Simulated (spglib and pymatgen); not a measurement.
An unreduced description of a crystal follows.

```yaml
crystal:
  lattice:
    - [-2.54531, 0.08539, 6.96296]
    - [-2.19198, -0.68534, -12.63454]
    - [5.19046, -5.21885, 5.90859]
  atoms:
    - { symbol: Nd, position: [0.21310, 0.68934, 0.37525] }
    - { symbol: Nd, position: [0.21861, 0.35784, 0.87525] }
    - { symbol: Nd, position: [0.72413, 0.86336, 0.87525] }
    - { symbol: Nd, position: [0.71861, 0.19485, 0.37525] }
    - { symbol: Nd, position: [0.71310, 0.35784, 0.87525] }
    - { symbol: Nd, position: [0.22413, 0.19485, 0.37525] }
    - { symbol: Tm, position: [0.71861, 0.69301, 0.37525] }
    - { symbol: Tm, position: [0.21861, 0.85968, 0.87525] }
```

Find the space group, the conventional cell and the occupied Wyckoff positions.

Hexagonal, point group 6/mmm, Pearson symbol hP8; the primitive cell holds 8 atoms. Sites, in one of the equivalent choices of origin:

Space group P6₃/mmc (No. 194); a = b = 7.4141 Å, c = 5.8412 Å, α = β = 90.00°, γ = 120.00°

```
atom  site  symmetry       x       y       z
----  ----  --------  ------  ------  ------
Nd      6h       mm2  0.1685  0.3370  0.2500
Tm      2d      -6m2  0.6667  0.3333  0.2500
```

Structure: Materials Project mp-1186286, relaxed with DFT. By spglib and pymatgen, symprec 0.01 Å.
